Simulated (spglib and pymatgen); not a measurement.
Space group R-3m, hexagonal axes (No. 166); a = 6.0120 Å, b = 6.0120 Å, c = 14.6573 Å, α = 90.00°, β = 90.00°, γ = 120.00°

```csv
atom,site,symmetry,x,y,z
Pd,9e,.2/m,0.0000,0.5000,0.0000
Pb,3a,-3m,0.0000,0.0000,0.0000
Pb,3b,-3m,0.0000,0.0000,0.5000
Se,6c,3m,0.0000,0.0000,0.2141
```

Problem. List all atoms of the conventional cell.

Solution. 21 atoms, in fractional coordinates:

```json
[
 {"atom": "Pd", "x": "0.0000", "y": "0.5000", "z": "0.0000"},
 {"atom": "Pd", "x": "0.1667", "y": "0.3333", "z": "0.3333"},
 {"atom": "Pd", "x": "0.1667", "y": "0.8333", "z": "0.3333"},
 {"atom": "Pd", "x": "0.3333", "y": "0.1667", "z": "0.6667"},
 {"atom": "Pd", "x": "0.5000", "y": "0.0000", "z": "0.0000"},
 {"atom": "Pd", "x": "0.5000", "y": "0.5000", "z": "0.0000"},
 {"atom": "Pd", "x": "0.6667", "y": "0.8333", "z": "0.3333"},
 {"atom": "Pd", "x": "0.8333", "y": "0.1667", "z": "0.6667"},
 {"atom": "Pd", "x": "0.8333", "y": "0.6667", "z": "0.6667"},
 {"atom": "Pb", "x": "0.0000", "y": "0.0000", "z": "0.0000"},
 {"atom": "Pb", "x": "0.3333", "y": "0.6667", "z": "0.6667"},
 {"atom": "Pb", "x": "0.6667", "y": "0.3333", "z": "0.3333"},
 {"atom": "Pb", "x": "0.0000", "y": "0.0000", "z": "0.5000"},
 {"atom": "Pb", "x": "0.3333", "y": "0.6667", "z": "0.1667"},
 {"atom": "Pb", "x": "0.6667", "y": "0.3333", "z": "0.8333"},
 {"atom": "Se", "x": "0.0000", "y": "0.0000", "z": "0.2141"},
 {"atom": "Se", "x": "0.0000", "y": "0.0000", "z": "0.7859"},
 {"atom": "Se", "x": "0.3333", "y": "0.6667", "z": "0.4526"},
 {"atom": "Se", "x": "0.3333", "y": "0.6667", "z": "0.8808"},
 {"atom": "Se", "x": "0.6667", "y": "0.3333", "z": "0.1192"},
 {"atom": "Se", "x": "0.6667", "y": "0.3333", "z": "0.5474"}
]
```

Structure: Materials Project mp-1078089, relaxed with DFT. (spglib and pymatgen; tolerance 0.01 Å.)
